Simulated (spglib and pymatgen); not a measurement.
# IrS$_{2}$ in Pnma

Space group Pnma (No. 62); a = 19.963 Å, b = 3.586 Å, c = 5.663 Å, α = 90.00°, β = 90.00°, γ = 90.00°

| atom | site | symmetry | x | y | z |
|---|---|---|---|---|---|
| Ir | 4c | .m. | 0.1961 | 0.7500 | 0.0590 |
| Ir | 4c | .m. | 0.0773 | 0.2500 | 0.5734 |
| S | 4c | .m. | 0.4914 | 0.2500 | 0.2229 |
| S | 4c | .m. | 0.2635 | 0.2500 | 0.1786 |
| S | 4c | .m. | 0.1411 | 0.7500 | 0.4369 |
| S | 4c | .m. | 0.1234 | 0.2500 | 0.9540 |

Generate every atomic position in the conventional cell.

24 atoms, in fractional coordinates:

| atom | x | y | z |
|---|---|---|---|
| Ir | 0.1961 | 0.7500 | 0.0590 |
| Ir | 0.3039 | 0.2500 | 0.5590 |
| Ir | 0.6961 | 0.7500 | 0.4410 |
| Ir | 0.8039 | 0.2500 | 0.9410 |
| Ir | 0.0773 | 0.2500 | 0.5734 |
| Ir | 0.4227 | 0.7500 | 0.0734 |
| Ir | 0.5773 | 0.2500 | 0.9266 |
| Ir | 0.9227 | 0.7500 | 0.4266 |
| S | 0.0086 | 0.7500 | 0.7229 |
| S | 0.4914 | 0.2500 | 0.2229 |
| S | 0.5086 | 0.7500 | 0.7771 |
| S | 0.9914 | 0.2500 | 0.2771 |
| S | 0.2365 | 0.7500 | 0.6786 |
| S | 0.2635 | 0.2500 | 0.1786 |
| S | 0.7365 | 0.7500 | 0.8214 |
| S | 0.7635 | 0.2500 | 0.3214 |
| S | 0.1411 | 0.7500 | 0.4369 |
| S | 0.3589 | 0.2500 | 0.9369 |
| S | 0.6411 | 0.7500 | 0.0631 |
| S | 0.8589 | 0.2500 | 0.5631 |
| S | 0.1234 | 0.2500 | 0.9540 |
| S | 0.3766 | 0.7500 | 0.4540 |
| S | 0.6234 | 0.2500 | 0.5460 |
| S | 0.8766 | 0.7500 | 0.0460 |

Coordinates from mp-2833 of the Materials Project (computed, not measured). (spglib and pymatgen; tolerance 0.01 Å.)
